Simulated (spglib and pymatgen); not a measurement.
```yaml
crystal:
  lattice:
    - [5.45390, 0.00000, 0.00000]
    - [-2.72695, 4.72322, 0.00000]
    - [0.00000, 0.00000, 7.67987]
  atoms:
    - { symbol: Ce, position: [0.00000, 0.00000, 0.50000] }
    - { symbol: Ce, position: [0.00000, 0.00000, 0.00000] }
    - { symbol: B, position: [0.33333, 0.66667, 0.50000] }
    - { symbol: B, position: [0.66667, 0.33333, 0.50000] }
    - { symbol: Pt, position: [0.33333, 0.66667, 0.00000] }
    - { symbol: Pt, position: [0.66667, 0.33333, 0.00000] }
    - { symbol: Pt, position: [0.50000, 0.00000, 0.29930] }
    - { symbol: Pt, position: [0.50000, 0.00000, 0.70070] }
    - { symbol: Pt, position: [0.50000, 0.50000, 0.29930] }
    - { symbol: Pt, position: [0.50000, 0.50000, 0.70070] }
    - { symbol: Pt, position: [0.00000, 0.50000, 0.29930] }
    - { symbol: Pt, position: [0.00000, 0.50000, 0.70070] }
```

### Question
Give it as an XYZ file.

### Answer

```xyz
12
Lattice="5.4539 0.0000 0.0000 -2.7270 4.7232 0.0000 0.0000 0.0000 7.6799" Properties=species:S:1:pos:R:3 pbc="T T T"
Ce     0.0000     0.0000     3.8399
Ce     0.0000     0.0000     0.0000
B      0.0000     3.1488     3.8399
B      2.7270     1.5744     3.8399
Pt     0.0000     3.1488     0.0000
Pt     2.7270     1.5744     0.0000
Pt     2.7270     0.0000     2.2986
Pt     2.7270     0.0000     5.3813
Pt     1.3635     2.3616     2.2986
Pt     1.3635     2.3616     5.3813
Pt    -1.3635     2.3616     2.2986
Pt    -1.3635     2.3616     5.3813
```

Coordinates from mp-20051 of the Materials Project (computed, not measured). Worked out with spglib and pymatgen to 0.01 Å.
